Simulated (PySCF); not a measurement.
Gas-phase reaction: 4 C₃H₆ (propylene) + 3 C₃H₈O (1-propanol) → 3 CH₃C(CH₃)₂CH₃ + 3 CH₃CHO (ethanal)

Energies from PySCF, thermal terms from the rigid-rotor harmonic-oscillator model, ideal gas at 1 bar. The comparison is the NASA 1993 polynomial table, which mixes measured and estimated data. S°(298 K) at PBE0/def2-TZVP differs from the NASA 1993 table for C₃H₈O (1-propanol) (-22 J/mol/K); whether the harmonic model or the table's entry is off was not settled. † marks an energy on the PBE0/def2-TZVP geometry and frequencies; other levels use their own. MP2 freezes the core. 6-31G* has spherical d functions here. All species are closed-shell singlets. No R ln 2 is added for the mirror-image form of C₃H₈O (1-propanol). MP2 isn't extrapolated to the basis-set limit; its ΔH°(298 K) is -414.3 kJ in def2-SVP and -356.5 kJ in def2-TZVPP. The harmonic model lacks anharmonicity and excited electronic states, which grow with temperature; levels with a mode under 35 cm⁻¹ are left out. Internal rotation in C₃H₆ (propylene), C₃H₈O (1-propanol), CH₃C(CH₃)₂CH₃, CH₃CHO (ethanal) is treated as a harmonic vibration of one conformer, which makes the entropy rough. The table's entry may be an old estimate for C₃H₈O (1-propanol), CH₃C(CH₃)₂CH₃ (not checked at source).

ΔH° and ΔS° at 298 K: table -313 kJ, -328 J/K; BLYP/def2-TZVP† -255 kJ, -256 J/K; HF/6-31G* -353 kJ, -260 J/K; MP2/def2-TZVPP† -356 kJ, -256 J/K; PBE/def2-SVP -340 kJ, -253 J/K.

### Question
With the heat capacities included, give log10 K at 600, 1200, 1600, 2000, 2500 K for each.

### Answer
```tsv
T (K)	table	BLYP/def2-TZVP†	HF/6-31G*	MP2/def2-TZVPP†	PBE/def2-SVP
600	10.3	8.9	17.3	17.8	16.5
1200	-2.4	-1.9	2.2	2.5	2.0
1600	-5.1	-4.5	-1.5	-1.2	-1.5
2000	-6.4	-6.0	-3.7	-3.3	-3.6
2500	-7.1	-7.1	-5.4	-5.0	-5.2
```
Ten kJ in ΔG° is worth 0.87 decades in K at 600 K and 0.21 at 2500 K. Holding ΔH° and ΔS° at their 298 K values would give -10.6 (table), -8.1 (BLYP/def2-TZVP†), -6.2 (HF/6-31G*) at 2500 K.
